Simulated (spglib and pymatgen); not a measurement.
```yaml
crystal:
  lattice:
    - [3.59642, -5.56373, 0.00000]
    - [3.59642, 5.56373, 0.00000]
    - [-3.41005, 0.00000, 3.88127]
  atoms:
    - { symbol: Eu, position: [0.87149, 0.12851, 0.75000] }
    - { symbol: Eu, position: [0.12851, 0.87149, 0.25000] }
    - { symbol: Nb, position: [0.39389, 0.60611, 0.75000] }
    - { symbol: Nb, position: [0.60611, 0.39389, 0.25000] }
    - { symbol: O, position: [0.55273, 0.13009, 0.33454] }
    - { symbol: O, position: [0.44727, 0.86991, 0.66546] }
    - { symbol: O, position: [0.86991, 0.44727, 0.16546] }
    - { symbol: O, position: [0.13009, 0.55273, 0.83454] }
    - { symbol: O, position: [0.77207, 0.71125, 0.69962] }
    - { symbol: O, position: [0.22793, 0.28875, 0.30038] }
    - { symbol: O, position: [0.28875, 0.22793, 0.80038] }
    - { symbol: O, position: [0.71125, 0.77207, 0.19962] }
```

Q: Give the reciprocal lattice vectors (with 2π) and the volume of the Brillouin zone.

A: rows in 1/Å:
```
 0.8735  -0.5647   0.7675
 0.8735   0.5647   0.7675
 0.0000   0.0000   1.6188
```

Zone volume 1.597 Å⁻³.

Q: How many irreducible k-points remain of a Γ-centred 5×5×6 mesh, with time reversal?

A: 48 of 150.

The structure is the DFT-relaxed one (GGA, GGA+U or r2SCAN) of Materials Project entry mp-12646. (spglib and pymatgen; tolerance 0.01 Å.)
